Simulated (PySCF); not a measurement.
Gas-phase reaction: 6 HCO + C3H6 (cyclic) → 3 HCOOH + C6H6

Computed with PySCF and rigid-rotor harmonic-oscillator thermochemistry at 1 bar. The comparison is the NASA 1993 polynomial table, which mixes measured and estimated data. † marks an energy on the PBE0/def2-TZVP geometry and frequencies; other levels use their own. CCSD(T) freezes the core. 6-31G* has spherical d functions here. Open shells (unrestricted): HCO (multiplicity 2); the rest are closed-shell singlets. B3LYP is the form with VWN-RPA correlation. CCSD(T) isn't extrapolated to the basis-set limit. The harmonic model lacks anharmonicity and excited electronic states, which grow with temperature; levels with a mode under 35 cm⁻¹ are left out. Internal rotation in HCOOH is treated as a harmonic vibration of one conformer, which makes the entropy rough. The table's entry may be an old estimate for HCO (not checked at source).

log10 K (1 bar standard state):

```csv
T (K),table,B3LYP/6-31G*,B3LYP/def2-TZVP†,CCSD(T)/def2-SVP†
500,112.1,103.4,102.2,104.0
800,58.8,53.2,52.5,53.6
1600,14.9,11.7,11.4,12.0
2000,6.4,3.6,3.3,3.8
2500,-0.4,-2.8,-3.0,-2.7
```
Ten kJ in ΔG° is worth 1.04 decades in K at 500 K and 0.21 at 2500 K.
